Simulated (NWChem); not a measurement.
System: CHF2NOSi; SMILES O=C=N[SiH](F)F

```xyz
7

Si     0.3724     0.9184     0.0000
F     -0.3535     1.5344    -1.2916
F     -0.3535     1.5344     1.2916
N      0.1548    -0.7600     0.0000
C     -0.0275    -1.9464     0.0000
O     -0.1952    -3.0967     0.0000
H      1.7921     1.2941     0.0000
```
Atoms are numbered in this order, from 1.

All runs: NWChem. Medium grid unless said otherwise, to which SCAN and Minnesota functionals are sensitive. The geometry was optimised at PBE0/def2-SVP. B3LYP is NWChem's, with the RPA form of VWN correlation.

### Question
Among these, which level gives the highest value of “dipole (D)”?
A) OLYP/def2-SVP
B) M05-2X/def2-SVP
C) LC-BLYP (range parameter 0.33 per bohr)/def2-SVP
D) PBE/def2-SVP

### Answer
B, M05-2X/def2-SVP. Values: PBE/def2-SVP 1.25; OLYP/def2-SVP 1.27; LC-BLYP (range parameter 0.33 per bohr)/def2-SVP 1.35; M05-2X/def2-SVP 1.54
